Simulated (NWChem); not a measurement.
[CH3][Be][S]C (C₂H₆BeS), optimised at PBE0/def2-SVP with NWChem:

```
Property                           Value
---------------------------------  -----
highest occupied level (eV)        -6.88
orbital gap (eV)                    6.35
dipole (D)                          1.57
highest harmonic frequency (cm⁻¹)   3190
zero-point energy (kcal/mol)        47.6
```

All stand in one matching conformer (torsions within 35°), which need not be the lowest.

One Be atom is replaced by Mg, giving [S]([Mg][CH3])C (C2H6MgS), optimised at the same level. How do these values move?


```json
[
 {"quantity": "highest occupied level (eV)", "new value": "-6.24", "change": "+0.64"},
 {"quantity": "orbital gap (eV)", "new value": "5.48", "change": "-0.87"},
 {"quantity": "dipole (D)", "new value": "1.70", "change": "+0.13"},
 {"quantity": "highest harmonic frequency (cm⁻¹)", "new value": "3171", "change": "-19"},
 {"quantity": "zero-point energy (kcal/mol)", "new value": "45.9", "change": "-1.7"}
]
```
